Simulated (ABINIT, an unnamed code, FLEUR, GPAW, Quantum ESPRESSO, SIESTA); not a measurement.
**One structure in several programs: MgH2 (P1, 3 atoms in the cell)**

Self-consistent single point.

```
MgH2
1.0
    0.00000     2.38106     2.38106
    2.38106     0.00000     2.38106
    2.38106     2.38106     0.00000
Mg H
1 2
Direct
  0.99713   0.01380   0.96316
  0.76024   0.76122   0.73891
  0.24263   0.22497   0.29792
```

Shared settings, as the unnamed code writes them: kpoints.mp_grid.grid = 5 5 5; scf.occupations.method = fermi_dirac; scf.occupations.width = 0.05 eV. Potentials and cutoffs stand in the table.

```csv
code,model,pressure (GPa),largest force (eV/Å),cutoff
FLEUR,"PBEsol, all-electron FLAPW (FLEUR), scalar-relativistic valence",–,0.869,Kmax 4.7 1/bohr
GPAW,"PBEsol, GPAW PAW datasets PBEsol (made by gpaw-setup)",0.37,0.875,800 eV
SIESTA,"GGA PBEsol, numerical atomic orbitals DZP, PseudoDojo PBEsol standard norm-conserving potentials (rewritten from UPF to PSML)",3.45,0.925,grid 400 Ry
unnamed code,"PBEsol, PAW files made with PBE",0.20,0.869,default
Quantum ESPRESSO,"PBEsol, GBRV 1.5 ultrasoft (PBESOL) pseudopotentials",0.30,0.868,40 Ry
ABINIT,"PBEsol, PAW (JTH v2.0 PBE PAW, files made for PBE)",0.31,0.869,30 Ha
```

Size of the force on each atom (eV/Å): Sizes of forces hide their directions.

```json
[
 {"code": "FLEUR", "Mg1": "0.763", "H2": "0.262", "H3": "0.869"},
 {"code": "GPAW", "Mg1": "0.772", "H2": "0.262", "H3": "0.875"},
 {"code": "SIESTA", "Mg1": "0.817", "H2": "0.288", "H3": "0.925"},
 {"code": "unnamed code", "Mg1": "0.764", "H2": "0.262", "H3": "0.869"},
 {"code": "Quantum ESPRESSO", "Mg1": "0.763", "H2": "0.261", "H3": "0.868"},
 {"code": "ABINIT", "Mg1": "0.764", "H2": "0.261", "H3": "0.869"}
]
```

A dash marks a value that a program does not give, or that is left out as unsure.

The spread over the programs that give each value: pressure within 3.25 GPa; largest force within 0.057 eV/Å.

SIESTA uses small atom-centred bases, whose incompleteness enters pressures, forces and empty levels differently from a plane-wave cutoff. FLEUR treats all electrons, but the usual bases taken here (sphere radii, linearisation, local orbitals, empty states) were not tested for convergence, so the values are no reference for the others. The unnamed code's pressure is given at a fixed set of plane waves, as the other plane-wave codes print theirs; with its correction for the finite basis it is 0.30 GPa. In the pressure, SIESTA (by 3.14) lies more than 1 GPa from the median of the plane-wave programs.

On the base mesh (11 11 11) the same programs gave: the unnamed code pressure -0.05 GPa; Quantum ESPRESSO pressure 0.04 GPa; ABINIT pressure 0.05 GPa; GPAW pressure 0.12 GPa; SIESTA pressure 2.97 GPa.

The starting cell comes from a database of computed structures (which also holds hypothetical and non-ambient phases and stackings), without a prior relaxation at this level. Its atoms were displaced at random from the sites of space group no. 225.

Left out of this page: CP2K (unsound by tests on forces, stress, charge or solver warnings).

Keys are those of the unnamed code.
